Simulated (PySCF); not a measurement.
Gas-phase reaction: SnCl4 + H2 → SnH2Cl2 + 2 Cl

Energies from PySCF, thermal terms from the rigid-rotor harmonic-oscillator model, ideal gas at 1 bar. † marks an energy on the PBE0/def2-TZVP geometry and frequencies; other levels use their own. Open shells (unrestricted): Cl (multiplicity 2, electronic degeneracy 6); the rest are closed-shell singlets. Spin-orbit splitting is ignored; it lowers the true energy and changes the entropy of Cl. Sn: scalar-relativistic def2 core potential, no spin-orbit coupling. SnH2Cl2: computed as isolated molecules; such fragments, hydroxides, amides, oligomers or adducts are transient or little studied in the gas. The harmonic model lacks anharmonicity and excited electronic states, which grow with temperature; levels with a mode under 35 cm⁻¹ are left out. Soft modes under 120 cm⁻¹ make the harmonic entropy rough for SnCl4, SnH2Cl2.

ΔH° and ΔS° at 298 K: HF/def2-TZVP† 391 kJ, 153 J/K; PBE/def2-SVP 557 kJ, 150 J/K; PBE/def2-TZVP† 565 kJ, 153 J/K; PBE0/def2-QZVP† 549 kJ, 153 J/K.

Question: With the heat capacities included, give log10 K (1 bar) at 500, 800, 1000, 1800, 2000 K from HF/def2-TZVP†, PBE/def2-SVP, PBE/def2-TZVP†, PBE0/def2-QZVP†.

Answer: 
| T (K) | HF/def2-TZVP† | PBE/def2-SVP | PBE/def2-TZVP† | PBE0/def2-QZVP† |
|---|---|---|---|---|
| 500 | -32.9 | -50.4 | -51.1 | -49.4 |
| 800 | -17.7 | -28.7 | -29.1 | -28.0 |
| 1000 | -12.6 | -21.5 | -21.7 | -20.9 |
| 1800 | -3.6 | -8.5 | -8.6 | -8.2 |
| 2000 | -2.5 | -6.9 | -7.0 | -6.6 |
